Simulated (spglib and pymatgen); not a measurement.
Simulated powder pattern, Cu Kα1, λ = 1.54056 Å (kinematic, ideal powder, no thermal factors, no anomalous dispersion; the 14 strongest lines at most, above 1 %, up to 2θ = 90°):

```tsv
2θ (°)	I/Imax (%)
28.51	82
31.31	20
33.36	100
34.03	18
36.11	50
37.53	16
38.83	35
39.23	14
42.73	26
46.10	16
46.51	24
49.54	19
59.18	13
64.41	14
```

Problem. Pick the candidate that matches the pattern.
A. Sm2(ReB2)3, C2/c (No. 15), a = 6.7947 Å, b = 10.5280 Å, c = 7.5565 Å, α = γ = 90.00°, β = 91.06°
B. Sm(CoB)4, P4₂/n, origin choice 1 (No. 86), a = b = 6.9748 Å, c = 3.7722 Å, α = β = γ = 90.00°
C. SmBO3, P-1 (No. 2), a = 6.2386 Å, b = 6.4901 Å, c = 6.4945 Å, α = 93.08°, β = 107.93°, γ = 107.56°
D. Sm(BOs)4, P4₂/n, origin choice 1 (No. 86), a = b = 7.5944 Å, c = 4.0188 Å, α = β = γ = 90.00°

Solution. A, Sm2(ReB2)3, C2/c (No. 15), a = 6.7947 Å, b = 10.5280 Å, c = 7.5565 Å, α = γ = 90.00°, β = 91.06°

Other candidates: Sm(BOs)4, DFT-relaxed, Materials Project mp-1189226; Sm(CoB)4, DFT-relaxed, Materials Project mp-1105839; SmBO3, DFT-relaxed, Materials Project mp-8627.

Coordinates from mp-979418 of the Materials Project (computed, not measured). By spglib and pymatgen, symprec 0.01 Å.
